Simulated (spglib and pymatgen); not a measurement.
A powder of Cs3Sb2I9 is hexagonal.

Simulated powder pattern, Co Kα, λ = 1.79026 Å (kinematic, ideal powder, no thermal factors, no anomalous dispersion; the 18 strongest lines at most, above 1 %, up to 2θ = 90°):

```
2θ (°)  I/Imax (%)
------  ----------
14.81           25
28.07           13
29.15           50
29.88           88
31.85          100
34.43           79
37.52           44
44.87           13
49.01           28
49.96           64
53.40           32
58.89           42
59.31           13
60.47           16
62.08           15
82.14           28
82.17           14
83.59           13
```

Q: Assign Miller indices and find the cell.

A: Centring P, a = b = 8.4792 Å, c = 21.3438 Å, α = β = 90.00°, γ = 120.00°. Lines: 14.81° (1 0 -1 1), 28.07° (1 0 -1 5), 29.15° (0006), 29.88° (2 0 -2 2), 31.85° (2 0 -2 3), 34.43° (2 0 -2 4), 37.52° (2 0 -2 5), 44.87° (2 0 -2 7), 49.01° (2 0 -2 8), 49.96° (2 2 -4 0), 53.40° (2 0 -2 9), 58.89° (2 2 -4 6), 59.31° (4 0 -4 2), 60.47° (4 0 -4 3), 62.08° (4 0 -4 4), 82.14° (2 2 -4 12), 82.17° (4 2 -6 3), 83.59° (4 2 -6 4). The structure behind the pattern has space group P6₃/mmc (No. 194); the lines alone need not fix it.

Structure: Materials Project mp-23029, relaxed with DFT. Analysis: spglib and pymatgen, 0.01 Å.
